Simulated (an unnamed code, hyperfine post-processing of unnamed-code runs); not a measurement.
# LiVPO4: isotropic lines and sites in a paramagnetic 7Li spectrum

Calculated values: DFT, r2SCAN, plane-wave PAW, default files (PAW set soft_2), collinear spin, scalar-relativistic (unnamed code), contact and point-dipole shifts scaled to 320 K with Θ = 0 K (a pure Curie law); spin-only moments, above the ordering temperature.

```
V P O Li
1.0
    10.53062    0.00000    0.00000
     0.00000    6.11325    0.00000
     0.00000    0.00000    4.76670
V P O Li
4 4 16 4
Direct
  0.22452 0.25000 0.51731
  0.72452 0.25000 0.98269
  0.77548 0.75000 0.48269
  0.27548 0.75000 0.01731
  0.40664 0.25000 0.08647
  0.90664 0.25000 0.41353
  0.59336 0.75000 0.91353
  0.09336 0.75000 0.58647
  0.16211 0.95102 0.72318
  0.54380 0.25000 0.20096
  0.04380 0.25000 0.29904
  0.95620 0.75000 0.70096
  0.59961 0.75000 0.23404
  0.45620 0.75000 0.79904
  0.40039 0.25000 0.76596
  0.09961 0.75000 0.26596
  0.33789 0.04898 0.22318
  0.83789 0.45102 0.27682
  0.90039 0.25000 0.73404
  0.83789 0.04898 0.27682
  0.66211 0.95102 0.77682
  0.16211 0.54898 0.72318
  0.33789 0.45102 0.22318
  0.66211 0.54898 0.77682
  0.50000 0.50000 0.50000
  0.00000 0.50000 0.00000
  0.50000 0.00000 0.50000
  0.00000 0.00000 0.00000
```

7Li MAS at 11.7 T (193.6 MHz), 60 kHz, 320 K; contact and dipolar shift alone, no orbital or quadrupolar part; lines under 1.5 % of the strongest are left out. NMR lines, with heights relative to the strongest:

| position (ppm) | intensity |
| --- | --- |
| -494.2 | 9.2 |
| -184.3 | 75 |
| 125.6 | 100 |
| 435.5 | 34 |
| 745.4 | 24 |
| 1055.3 | 4.2 |

**Question.** Which lines are isotropic ones rather than spinning sidebands, and which Li atoms give them?

Sidebands are spaced by 310 ppm (the spinning rate over the resonance of 193.6 MHz). An isotropic line need not be the tallest: it is the area-weighted centre of its own family of sidebands, and the one that stays put when the rate is changed. Isotropic shifts: 126 ppm for atom 25 and the 3 atoms equivalent to it (6 V through links of 95 to 97° (4) and 113 to 121° (4)), reduced anisotropy 772 ppm.

Measured cost of this study's runs, whether or not they are used above (unnamed code, LiVPO4, 28 atoms), all on 4 threads of Intel Xeon Platinum 8259CL at 2.50GHz (Skylake/Cascade Lake), shared host:

| run | level | k-mesh | cutoff | runs | wall time |
| --- | --- | --- | --- | --- | --- |
| relaxation of atoms and fields at the nuclei | r2SCAN, spin-polarised | 2×4×5 | 500 eV | 1 | 4 min |
| SCF and fields at the nuclei | r2SCAN, spin-polarised | 3×4×5 | 500 eV | 2 | 91 s to 2.5 min each |
| SCF and fields at the nuclei | PBEsol+U, spin-polarised | 3×4×5 | 420 eV | 1 | 45 s |
| SCF and fields at the nuclei | r2SCAN+U, spin-polarised | 3×4×5 | 500 eV | 1 | 91 s |

[Logs are printed without paths, hosts, clocks, repeated set-up lines and the standing remarks that a program may print on its own settings, such as how far it seeks lower states.]

[Hosts, paths, dates, database ids (printed as entryN), source tags and the programs' standing remarks are cut or masked in the printed files.]
